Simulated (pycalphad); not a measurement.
Effect of Cu content in Y-Cu

CALPHAD calculation (pycalphad, COST 507 light-alloy database (1999)), 1 atm. These are 1990s assessments: newer ones move some temperatures and phases. Phase fractions are per mole of atoms. Diffusion is slow at the low end, where real alloys seldom reach equilibrium.

Problem. One of these alloys has its liquidus at 1511 °C, its solidus at 797 °C, and holds HCP_A3 0.99, CUY 0.01 at 252 °C. Which?
A. Y-0.6162Cu (wt.%)
B. Y-0.4655Cu (wt.%)
C. Y-0.3077Cu (wt.%)
D. Y-0.07865Cu (wt.%)
E. Y-0.9254Cu (wt.%)

Solution. B, Y-0.4655Cu (wt.%). The others: Y-0.07865Cu (wt.%), liquidus 1523, solidus 797; Y-0.3077Cu (wt.%), liquidus 1516, solidus 797; Y-0.6162Cu (wt.%), liquidus 1506, solidus 797; Y-0.9254Cu (wt.%), liquidus 1497, solidus 797

Database names, with the compositions (at.%) that they take in these runs: CUY: Y 50 Cu 50. HCP_A3 is hcp.
